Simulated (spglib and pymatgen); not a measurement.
The cell below is in an arbitrary setting: basis, origin, orientation and order of atoms are not standard.

```yaml
crystal:
  lattice:
    - [-1.02946, -5.59623, 4.39090]
    - [6.84342, 7.49040, -0.61365]
    - [-0.50566, 1.04310, 7.09322]
  atoms:
    - { symbol: Er, position: [0.87458, 0.30724, 0.44814] }
    - { symbol: Er, position: [0.87458, 0.80724, 0.94814] }
    - { symbol: Er, position: [0.37458, 0.80724, 0.44814] }
    - { symbol: Er, position: [0.37458, 0.80724, 0.94814] }
    - { symbol: O, position: [0.37458, 0.22065, 0.69814] }
    - { symbol: O, position: [0.95140, 0.22065, 0.69814] }
    - { symbol: O, position: [0.37458, 0.97065, 0.19814] }
    - { symbol: O, position: [0.79776, 0.64383, 0.27496] }
    - { symbol: O, position: [0.79776, 0.64383, 0.69814] }
    - { symbol: O, position: [0.95140, 0.22065, 0.12132] }
    - { symbol: O, position: [0.37458, 0.68224, 0.19814] }
    - { symbol: O, position: [0.95140, 0.97065, 0.19814] }
    - { symbol: O, position: [0.79776, 0.39383, 0.19814] }
    - { symbol: O, position: [0.37458, 0.39383, 0.19814] }
    - { symbol: O, position: [0.79776, 0.39383, 0.77496] }
    - { symbol: O, position: [0.37458, 0.93224, 0.69814] }
    - { symbol: O, position: [0.37458, 0.64383, 0.69814] }
    - { symbol: O, position: [0.95140, 0.97065, 0.62132] }
    - { symbol: Ru, position: [0.87458, 0.30724, 0.94814] }
    - { symbol: Ru, position: [0.37458, 0.30724, 0.94814] }
    - { symbol: Ru, position: [0.87458, 0.80724, 0.44814] }
    - { symbol: Ru, position: [0.37458, 0.30724, 0.44814] }
```

### Question
Find the space group, the conventional cell and the occupied Wyckoff positions.

### Answer
Cubic, point group m-3m, Pearson symbol cF88; the primitive cell holds 22 atoms. Sites, in one of the equivalent choices of origin:

Space group Fd-3m, origin choice 1 (No. 227); a = b = c = 10.1644 Å, α = β = γ = 90.00°

```
atom  site  symmetry       x       y       z
----  ----  --------  ------  ------  ------
Er     16d      .-3m  0.6250  0.6250  0.6250
Ru     16c      .-3m  0.1250  0.1250  0.1250
O       8b      -43m  0.5000  0.5000  0.5000
O      48f      2.mm  0.0000  0.0000  0.2116
```

Structure: Materials Project mp-30902, relaxed with DFT. By spglib and pymatgen, symprec 0.01 Å.
